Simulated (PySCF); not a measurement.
Gas-phase reaction: 3 CH3I + H2 → 3 HI + C3H8

Energies from PySCF, thermal terms from the rigid-rotor harmonic-oscillator model, ideal gas at 1 bar. † marks an energy on the PBE0/def2-TZVP geometry and frequencies; other levels use their own. CCSD(T) freezes the core. All species are closed-shell singlets. I: scalar-relativistic def2 core potential, no spin-orbit coupling. CCSD(T) isn't extrapolated to the basis-set limit; its ΔH°(298 K) is -131.9 kJ in def2-SVP and -79.4 kJ in def2-TZVPP. The harmonic model lacks anharmonicity and excited electronic states, which grow with temperature; levels with a mode under 35 cm⁻¹ are left out. Internal rotation in C3H8 is treated as a harmonic vibration of one conformer, which makes the entropy rough.

ΔH° and ΔS° at 298 K: CCSD(T)/def2-TZVPP† -79 kJ, -3 J/K; PBE/def2-SVP -99 kJ, -5 J/K; PBE0/def2-TZVP -79 kJ, -3 J/K.

### Question
With the heat capacities included, give log10 K (1 bar) at 500, 600, 1000, 2000, 2500 K from CCSD(T)/def2-TZVPP†, PBE/def2-SVP, PBE0/def2-TZVP.

### Answer
| T (K) | CCSD(T)/def2-TZVPP† | PBE/def2-SVP | PBE0/def2-TZVP |
|---|---|---|---|
| 500 | 8.1 | 10.0 | 8.1 |
| 600 | 6.7 | 8.3 | 6.7 |
| 1000 | 3.9 | 4.8 | 3.9 |
| 2000 | 1.9 | 2.3 | 1.9 |
| 2500 | 1.6 | 1.9 | 1.6 |
